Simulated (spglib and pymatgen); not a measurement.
Total pair distribution g(r) of the ideal crystal, all pairs weighted alike, broadened by a Gaussian of σ = 0.08 Å:

| r (Å) | g(r) |
|---|---|
| 1.4 | 0.00 |
| 1.5 | 0.01 |
| 1.6 | 0.23 |
| 1.7 | 1.67 |
| 1.8 | 2.61 |
| 1.9 | 0.86 |
| 2.0 | 0.06 |
| 2.1 | 0.00 |
| 2.2 | 0.00 |
| 2.3 | 0.06 |
| 2.4 | 0.87 |
| 2.5 | 2.61 |
| 2.6 | 1.65 |
| 2.7 | 0.23 |
| 2.8 | 0.45 |
| 2.9 | 2.75 |
| 3.0 | 3.57 |
| 3.1 | 0.98 |
| 3.2 | 0.17 |
| 3.3 | 0.90 |
| 3.4 | 1.52 |
| 3.5 | 1.04 |
| 3.6 | 1.20 |
| 3.7 | 0.59 |
| 3.8 | 0.07 |
| 3.9 | 0.00 |
| 4.0 | 0.06 |
| 4.1 | 0.62 |
| 4.2 | 1.40 |
| 4.3 | 0.74 |
| 4.4 | 0.09 |
| 4.5 | 0.00 |
| 4.6 | 0.06 |
| 4.7 | 0.79 |
| 4.8 | 2.62 |
| 4.9 | 2.29 |
| 5.0 | 1.14 |
| 5.1 | 2.41 |
| 5.2 | 1.99 |
| 5.3 | 1.14 |
| 5.4 | 1.11 |
| 5.5 | 0.30 |
| 5.6 | 0.02 |
| 5.7 | 0.07 |
| 5.8 | 0.88 |
| 5.9 | 2.20 |
| 6.0 | 1.24 |

Q: Which structure gives this pair distribution?
A. Rb2NiF6, Fm-3m (No. 225), a = b = c = 8.3591 Å, α = β = γ = 90.00°
B. Rb2NiO2, I4/mmm (No. 139), a = b = 4.1549 Å, c = 13.0985 Å, α = β = γ = 90.00°
C. RbNiCl3, P6₃/mmc (No. 194), a = b = 6.9728 Å, c = 5.8895 Å, α = β = 90.00°, γ = 120.00°
D. Rb2Ni3S4, Fmmm (No. 69), a = 5.8621 Å, b = 9.9371 Å, c = 13.7585 Å, α = β = γ = 90.00°

A: A, Rb2NiF6, Fm-3m (No. 225), a = b = c = 8.3591 Å, α = β = γ = 90.00°

Other candidates: Rb2Ni3S4, DFT-relaxed, Materials Project mp-1079718; RbNiCl3, DFT-relaxed, Materials Project mp-23486; Rb2NiO2, DFT-relaxed, Materials Project mp-19167.

Structure: Materials Project mp-556417, relaxed with DFT. By spglib and pymatgen, symprec 0.01 Å.
